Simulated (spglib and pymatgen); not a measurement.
# SrMg in Pm-3m

Space group Pm-3m (No. 221); a = b = c = 4.1903 Å, α = β = γ = 90.00°

| atom | site | symmetry | x | y | z |
|---|---|---|---|---|---|
| Sr | 1b | m-3m | 0.5000 | 0.5000 | 0.5000 |
| Mg | 1a | m-3m | 0.0000 | 0.0000 | 0.0000 |

Task: Decompose the zone-centre vibrations into irreducible representations and say which are IR or Raman active.

Result: Point group m-3m, 2 atoms in the primitive cell, 6 modes. Γ = 2T1u. Acoustic: T1u. IR active: T1u. Raman active: none. Silent: none. (Labels as in phonopy's character tables, standard setting.)

Task: Can this crystal be polar, piezoelectric or chiral, and how many independent tensor components has it?

Result: 
* **Point group**: m-3m
* **Centre of inversion**: yes
* **Chiral (Sohncke) group**: no
* **Spontaneous polarisation**: forbidden
* **Dielectric tensor**: 1 independent; non-zero ε11, ε22, ε33
* **Piezoelectric tensor**: all zero
* **Elastic tensor**: 3 independent; non-zero C11, C12, C13, C22, C23, C33, C44, C55, C66

(Cartesian frame: a along x, b in the xy plane; Voigt indices.)

Coordinates from mp-2564 of the Materials Project (computed, not measured). Worked out with spglib and pymatgen to 0.01 Å.
